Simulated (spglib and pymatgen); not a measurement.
Here is the system:

```yaml
crystal:
  lattice:
    - [4.99101, 0.00000, 0.00000]
    - [-2.49550, 4.32234, 0.00000]
    - [0.00000, 0.00000, 8.26910]
  atoms:
    - { symbol: Hf, position: [0.66667, 0.33333, 0.93661] }
    - { symbol: Hf, position: [0.33333, 0.66667, 0.06339] }
    - { symbol: Hf, position: [0.33333, 0.66667, 0.43661] }
    - { symbol: Hf, position: [0.66667, 0.33333, 0.56339] }
    - { symbol: Cr, position: [0.17250, 0.34499, 0.75000] }
    - { symbol: Cr, position: [0.82750, 0.65501, 0.25000] }
    - { symbol: Cr, position: [0.82750, 0.17250, 0.25000] }
    - { symbol: Cr, position: [0.17250, 0.82750, 0.75000] }
    - { symbol: Cr, position: [0.65501, 0.82750, 0.75000] }
    - { symbol: Cr, position: [0.34499, 0.17250, 0.25000] }
    - { symbol: Si, position: [0.00000, 0.00000, 0.00000] }
    - { symbol: Si, position: [0.00000, 0.00000, 0.50000] }
```

### Question
Determine the space group and list the independent atoms.

### Answer
Hexagonal, point group 6/mmm, Pearson symbol hP12; the primitive cell holds 12 atoms. Sites, in one of the equivalent choices of origin:

Space group P6₃/mmc (No. 194); a = 4.9910 Å, b = 4.9910 Å, c = 8.2691 Å, α = 90.00°, β = 90.00°, γ = 120.00°

```tsv
atom	site	symmetry	x	y	z
Hf	4f	3m.	0.3333	0.6667	0.0634
Cr	6h	mm2	0.3450	0.1725	0.2500
Si	2a	-3m.	0.0000	0.0000	0.0000
```

Structure: Materials Project mp-1223823, relaxed with DFT. Analysis: spglib and pymatgen, 0.01 Å.
